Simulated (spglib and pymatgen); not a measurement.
# CeSiIr in P2₁3

Space group P2₁3 (No. 198); a = b = c = 6.347 Å, α = β = γ = 90.00°

| atom | site | symmetry | x | y | z |
|---|---|---|---|---|---|
| Ce | 4a | .3. | 0.6188 | 0.6188 | 0.6188 |
| Si | 4a | .3. | 0.9105 | 0.9105 | 0.9105 |
| Ir | 4a | .3. | 0.3176 | 0.3176 | 0.3176 |

Expand the sites to the full conventional cell.

12 atoms, in fractional coordinates:

```tsv
atom	x	y	z
Ce	0.1188	0.8812	0.3812
Ce	0.3812	0.1188	0.8812
Ce	0.6188	0.6188	0.6188
Ce	0.8812	0.3812	0.1188
Si	0.0895	0.4105	0.5895
Si	0.4105	0.5895	0.0895
Si	0.5895	0.0895	0.4105
Si	0.9105	0.9105	0.9105
Ir	0.1824	0.6824	0.8176
Ir	0.3176	0.3176	0.3176
Ir	0.6824	0.8176	0.1824
Ir	0.8176	0.1824	0.6824
```

Coordinates from mp-21441 of the Materials Project (computed, not measured). By spglib and pymatgen, symprec 0.01 Å.
